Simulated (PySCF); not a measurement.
Gas-phase reaction: 2 HCOOH + C2H6 = 2 O2 + C4H10 (isobutane)

Method: PySCF energies (xtb for GFN2) plus ideal-gas RRHO corrections (1 bar). The comparison is the NASA 1993 polynomial table, which mixes measured and estimated data. † marks an energy on the PBE0/def2-TZVP geometry and frequencies; other levels use their own. MP2 freezes the core. 6-31G* has spherical d functions here. Open shells (unrestricted): O2 (multiplicity 3); the rest are closed-shell singlets. GFN2 has no spin-polarisation term. MP2 isn't extrapolated to the basis-set limit.

```json
[
 {"level": "table", "ΔH°(298 K), kJ": "706.0"},
 {"level": "BLYP/def2-TZVP†", "ΔH°(298 K), kJ": "672.1"},
 {"level": "GFN2-xTB", "ΔH°(298 K), kJ": "1121.2"},
 {"level": "HF/6-31G*", "ΔH°(298 K), kJ": "571.4"},
 {"level": "MP2/def2-SVP†", "ΔH°(298 K), kJ": "[?]"},
 {"level": "MP2/def2-TZVPP†", "ΔH°(298 K), kJ": "[?]"},
 {"level": "PBE0/def2-SVP†", "ΔH°(298 K), kJ": "[?]"},
 {"level": "PBE0/def2-TZVP", "ΔH°(298 K), kJ": "652.5"},
 {"level": "r2SCAN/def2-TZVP†", "ΔH°(298 K), kJ": "[?]"}
]
```

### Question
Some entries are withheld; supply them.

### Answer

- MP2/def2-SVP†, ΔH°(298 K), kJ: 683.3
- MP2/def2-TZVPP†, ΔH°(298 K), kJ: 723.9
- PBE0/def2-SVP†, ΔH°(298 K), kJ: 651.1
- r2SCAN/def2-TZVP†, ΔH°(298 K), kJ: 642.6
